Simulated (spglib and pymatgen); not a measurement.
## DyVO$_{4}$ structure problem

The cell below is in an arbitrary setting: basis, origin, orientation and order of atoms are not standard.

```
CELL_PARAMETERS angstrom
      0.00000     7.12569    -6.28748
      0.00000     7.12569     0.00000
      3.56284   -10.68854     3.14374
ATOMIC_POSITIONS crystal
  Dy 0.01302 0.36116 0.67227
  Dy 0.76302 0.11116 0.67227
  O  0.25306 0.06681 0.30273
  O  0.52298 0.40551 0.04181
  O  0.08821 0.97074 0.67227
  O  0.08821 0.60120 0.67227
  O  0.68783 0.50158 0.67227
  O  0.68783 0.87112 0.67227
  O  0.62260 0.80589 0.04181
  O  0.15344 0.66643 0.30273
  V  0.51302 0.86116 0.67227
  V  0.26302 0.61116 0.67227
```

Q: Reduce this cell to its standard setting and name the space group.

A: Tetragonal, point group 4/mmm, Pearson symbol tI24; the primitive cell holds 12 atoms. Sites, in one of the equivalent choices of origin:

Space group I4₁/amd, origin choice 1 (No. 141); a = b = 7.126 Å, c = 6.287 Å, α = β = γ = 90.00°

| atom | site | symmetry | x | y | z |
|---|---|---|---|---|---|
| Dy | 4a | -4m2 | 0.0000 | 0.0000 | 0.0000 |
| V | 4b | -4m2 | 0.0000 | 0.0000 | 0.5000 |
| O | 16h | .m. | 0.3152 | 0.0000 | 0.0752 |

The structure is the DFT-relaxed one (GGA, GGA+U or r2SCAN) of Materials Project entry mp-18784. Analysis: spglib and pymatgen, 0.01 Å.
